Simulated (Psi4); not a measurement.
diethyl selenide (C4H10Se), singlet, geometry from GFN2-xTB; CAM-B3LYP/STO-3G run with Psi4.

The Psi4 input:
```
memory 2 GB

molecule {
0 1
C     2.62892039    0.23995088   -0.51478422
C     1.16401912    0.57806850   -0.70732806
Se    0.02879009   -0.45852966    0.54022977
C    -1.64661099    0.55551763    0.29044847
C    -2.27190143    0.36080923   -1.07626607
H     2.94412614    0.47055598    0.50108124
H     2.80360625   -0.81927688   -0.69543420
H     3.23817379    0.81636807   -1.20901691
H     0.96930729    1.63217152   -0.50031535
H     0.83921483    0.34076194   -1.72181483
H    -1.40987483    1.60456133    0.47919061
H    -2.30937647    0.19595360    1.07908233
H    -2.46853572   -0.69337127   -1.25921341
H    -1.61788681    0.73245917   -1.86215767
H    -3.21417997    0.90374736   -1.13163449
}

set {
  basis sto-3g
}

energy('cam-b3lyp')
print_variables()
```

What does Psi4 print? Leave out banner, timings and long lists.


```
   => Loading Basis Set <=

    Name: STO-3G
    Role: ORBITAL
    Keyword: BASIS

         ---------------------------------------------------------
                                   SCF
               by Justin Turney, Rob Parrish, Andy Simmonett
                          and Daniel G. A. Smith
                              RKS Reference
         ---------------------------------------------------------

  ==> Geometry <==

    Molecular point group: c1
    Full point group: C1

    Geometry (in Angstrom), charge = 0, multiplicity = 1:

       Center              X                  Y                   Z               Mass
    ------------   -----------------  -----------------  -----------------  -----------------
         C            2.624813426638     0.316819338714    -0.606877831456    12.000000000000
         C            1.159912156638     0.654936958714    -0.799421671456    12.000000000000
         SE           0.024683126638    -0.381661201286     0.448136158544    79.916521800000
         C           -1.650717953362     0.632386088714     0.198354858544    12.000000000000
         C           -2.276008393362     0.437677688714    -1.168359681456    12.000000000000
         H            2.940019176638     0.547424438714     0.408987628544     1.007825032230
         H            2.799499286638    -0.742408421286    -0.787527811456     1.007825032230
         H            3.234066826638     0.893236528714    -1.301110521456     1.007825032230
         H            0.965200326638     1.709039978714    -0.592408961456     1.007825032230
         H            0.835107866638     0.417630398714    -1.813908441456     1.007825032230
         H           -1.413981793362     1.681429788714     0.387096998544     1.007825032230
         H           -2.313483433362     0.272822058714     0.986988718544     1.007825032230
         H           -2.472642683362    -0.616502811286    -1.351307021456     1.007825032230
         H           -1.621993773362     0.809327628714    -1.954251281456     1.007825032230
         H           -3.218286933362     0.980615818714    -1.223728101456     1.007825032230

  Running in c1 symmetry.

  Rotational constants: A =      0.17929  B =      0.06388  C =      0.05123 [cm^-1]
  Rotational constants: A =   5374.96248  B =   1915.03533  C =   1535.91237 [MHz]
  Nuclear repulsion =  356.847484396044081

  Charge       = 0
  Multiplicity = 1
  Electrons    = 68
  Nalpha       = 34
  Nbeta        = 34

  ==> Algorithm <==

[...]
   @DF-RKS iter   2: -2531.32735461582433   -1.14369e-01   7.12374e-03 ADIIS/DIIS
   @DF-RKS iter   3: -2531.40748159034638   -8.01270e-02   6.81440e-04 ADIIS/DIIS
   @DF-RKS iter   4: -2531.40816423404158   -6.82644e-04   9.59936e-05 DIIS
   @DF-RKS iter   5: -2531.40817920719655   -1.49732e-05   2.99979e-05 DIIS
   @DF-RKS iter   6: -2531.40818071323611   -1.50604e-06   2.97504e-06 DIIS
   @DF-RKS iter   7: -2531.40818073831224   -2.50761e-08   3.19818e-07 DIIS
  Energy and wave function converged.

  ==> Post-Iterations <==

   Electrons on quadrature grid:
      Ntotal   =   68.0000199001 ; deviation = 1.990e-05

    Orbital Energies [Eh]
    ---------------------

    Doubly Occupied:

[...]
      34A     -0.178268

    Virtual:

[...]
    Final Occupation by Irrep:
              A
    DOCC [    34 ]
    NA   [    34 ]
    NB   [    34 ]

  @DF-RKS Final Energy: -2531.40818073831224

   => Energetics <=

    Nuclear Repulsion Energy =            356.8474843960440808
    One-Electron Energy =               -4245.8542010471192043
    Two-Electron Energy =                1444.3638092268215587
    DFT Exchange-Correlation Energy =     -86.7652733140583905
    Empirical Dispersion Energy =           0.0000000000000000
    VV10 Nonlocal Energy =                  0.0000000000000000
    Total Energy =                      -2531.4081807383122396

Computation Completed

Properties will be evaluated at   0.000000,   0.000000,   0.000000 [a0]

Properties computed using the SCF density matrix

 Multipole Moments:

 ------------------------------------------------------------------------------------
     Multipole            Electronic (a.u.)      Nuclear  (a.u.)        Total (a.u.)
 ------------------------------------------------------------------------------------

 L = 1.  Multiply by 2.5417464519 to convert [e a0] to [Debye]
 Dipole X            :          0.4161529           -0.5277503           -0.1115974
 Dipole Y            :         -9.4094522            9.8777024            0.4682502
 Dipole Z            :         11.4802404          -11.8341554           -0.3539150
 Magnitude           :                                                    0.5974680

 ------------------------------------------------------------------------------------

  Variable Map:
  ----------------------------------------------------------------------------
[...]
  Array Variable Map:
  ----------------------------------------------------------------------------
[...]
[...]
```
